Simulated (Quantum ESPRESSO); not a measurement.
## Band energies of CuGaO$_{2}$

```
CuGaO2
1.0
    1.48494     0.85733     5.70179
   -1.48494     0.85733     5.70179
    0.00000    -1.71466     5.70179
O Cu Ga
2 1 1
Direct
  0.89241   0.89241   0.89241
  0.10759   0.10759   0.10759
  0.00000   0.00000   0.00000
  0.50000   0.50000   0.50000
```

norm-conserving PBE (stringent potentials; Quantum ESPRESSO, 114 Ry, no spin-orbit coupling); path ΓLB1,BZΓX,QFP1Z,LP; energies in eV from the valence-band maximum.

| k (1/Å) | point | band 22 | band 23 | band 24 | band 25 | band 26 | band 27 | band 28 | band 29 |
|---|---|---|---|---|---|---|---|---|---|
| 0.00 | Γ | -2.98 | -1.56 | -1.56 | -0.72 | -0.72 | 0.97 | 4.99 | 5.60 |
| 0.56 |  | -2.52 | -1.62 | -1.29 | -1.04 | -0.91 | 2.31 | 5.25 | 7.00 |
| 1.24 | L | -2.29 | -1.34 | -1.12 | -0.92 | -0.16 | 2.42 | 5.38 | 5.53 |
| 1.89 |  | -1.56 | -1.53 | -1.27 | -1.18 | -0.07 | 4.78 | 5.68 | 6.36 |
| 2.00 | B1 | -1.62 | -1.47 | -1.29 | -1.13 | -0.04 | 4.92 | 5.45 | 6.35 |
| 2.00 | B | -1.62 | -1.47 | -1.29 | -1.13 | -0.04 | 4.92 | 5.45 | 6.35 |
| 2.42 |  | -1.77 | -1.60 | -1.22 | -0.93 | -0.46 | 3.19 | 5.74 | 8.61 |
| 3.04 |  | -2.73 | -1.61 | -1.46 | -0.89 | -0.77 | 3.28 | 3.53 | 6.85 |
| 3.35 | Z | -2.71 | -1.56 | -1.56 | -0.77 | -0.77 | 2.46 | 3.60 | 6.12 |
| 3.68 |  | -2.86 | -1.56 | -1.56 | -0.74 | -0.74 | 1.39 | 4.63 | 5.77 |
| 3.90 | Γ | -2.98 | -1.56 | -1.56 | -0.72 | -0.72 | 0.97 | 4.99 | 5.60 |
| 4.21 |  | -2.78 | -1.61 | -1.46 | -0.87 | -0.77 | 1.54 | 5.59 | 5.70 |
| 4.83 |  | -1.74 | -1.73 | -1.25 | -1.09 | -0.68 | 3.36 | 5.50 | 8.32 |
| 5.34 | X | -1.60 | -1.48 | -1.37 | -1.06 | -0.05 | 5.20 | 5.21 | 6.34 |
| 5.34 | Q | -1.60 | -1.48 | -1.37 | -1.06 | -0.05 | 5.20 | 5.21 | 6.34 |
| 6.02 | F | -2.30 | -1.65 | -0.92 | -0.63 | 0.00 | 3.03 | 5.05 | 7.32 |
| 6.02 | P1 | -2.30 | -1.51 | -0.92 | -0.74 | -0.04 | 2.76 | 5.26 | 6.50 |
| 6.47 |  | -2.29 | -1.33 | -1.18 | -1.16 | -0.75 | 3.13 | 4.96 | 7.88 |
| 7.00 |  | -2.74 | -1.58 | -1.53 | -0.82 | -0.77 | 2.77 | 3.58 | 6.38 |
| 7.18 | Z | -2.71 | -1.56 | -1.56 | -0.77 | -0.77 | 2.46 | 3.60 | 6.12 |
| 7.18 | L | -2.29 | -1.34 | -1.12 | -0.92 | -0.16 | 2.42 | 5.38 | 5.53 |
| 7.56 | P | -2.30 | -1.51 | -0.92 | -0.74 | -0.04 | 2.76 | 5.26 | 6.50 |

The PBE gap is indirect, 0.97 eV, from F to Γ; the smallest direct gap is 1.70 eV.

Spin-orbit splittings are left out. The filled Cu 3d shell has no Hubbard U; semilocal functionals place it too high.

Geometry relaxed with PBEsol.
